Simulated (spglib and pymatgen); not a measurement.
The cell below is in an arbitrary setting: basis, origin, orientation and order of atoms are not standard.

```
SiNi
1.0
   -3.73315    -2.41176    -0.72817
   -0.17150    -7.41712    -2.40967
    5.55956    -1.07576     2.91556
Ni Si
4 4
Direct
  0.49558   0.10997   0.62755
  0.29458   0.31097   0.12755
  0.39758   0.60997   0.32855
  0.79458   0.81097   0.42655
  0.18924   0.11364   0.82121
  0.49558   0.80730   0.62755
  0.68924   0.61364   0.12755
  0.60826   0.30730   0.93389
```

Question: Find the space group, the conventional cell and the occupied Wyckoff positions.

Answer: Cubic, point group 23, Pearson symbol cP8; the primitive cell holds 8 atoms. Sites, in one of the equivalent choices of origin:

Space group P2₁3 (No. 198); a = 4.5037 Å, b = 4.5037 Å, c = 4.5037 Å, α = 90.00°, β = 90.00°, γ = 90.00°

```csv
atom,site,symmetry,x,y,z
Si,4a,.3.,0.8468,0.8468,0.8468
Ni,4a,.3.,0.1495,0.1495,0.1495
```

Structure: Materials Project mp-1095177, relaxed with DFT. Analysis: spglib and pymatgen, 0.01 Å.
